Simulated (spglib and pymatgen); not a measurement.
## Cs₄GeO₄: one structure

Space group P2₁/c (No. 14); a = 11.688 Å, b = 7.087 Å, c = 11.336 Å, α = γ = 90.00°, β = 111.96°

| atom | site | symmetry | x | y | z |
|---|---|---|---|---|---|
| Cs | 4e | 1 | 0.0706 | 0.9149 | 0.2109 |
| Cs | 4e | 1 | 0.1498 | 0.3746 | 0.0758 |
| Cs | 4e | 1 | 0.3748 | 0.1710 | 0.3954 |
| Cs | 4e | 1 | 0.5872 | 0.1719 | 0.2166 |
| Ge | 4e | 1 | 0.7619 | 0.1229 | 0.0126 |
| O | 4e | 1 | 0.9041 | 0.2224 | 0.0193 |
| O | 4e | 1 | 0.2096 | 0.4888 | 0.3455 |
| O | 4e | 1 | 0.3065 | 0.0221 | 0.1257 |
| O | 4e | 1 | 0.6589 | 0.3139 | 0.0053 |

**Question.** Which reflections appear in the electron diffraction pattern down [111]?

**Answer.** one of each Friedel pair, out to 0.60 1/Å (kinematic intensities, thin crystal, no double diffraction; above 0.5 % of the strongest):

```
hkl      g (1/Å)  d (Å)  I (%)
-------  -------  -----  -----
2 0 -2     0.210  4.769    3.6
3 -1 -2    0.305  3.274     58
2 1 -3     0.310  3.227     47
1 -2 1     0.322  3.104    100
2 -2 0     0.337  2.966    0.5
0 2 -2     0.340  2.938    1.2
3 -2 -1    0.382  2.621    9.1
3 1 -4     0.403  2.481    0.6
4 0 -4     0.419  2.384    8.3
4 -2 -2    0.447  2.239    1.5
5 -1 -4    0.496  2.016    6.0
4 1 -5     0.501  1.996    0.6
3 2 -5     0.533  1.877    1.0
4 -3 -1    0.546  1.831     13
1 3 -4     0.553  1.807    7.4
6 -1 -5    0.596  1.677    0.9
```

Structure: Materials Project mp-779716, relaxed with DFT. Worked out with spglib and pymatgen to 0.01 Å.
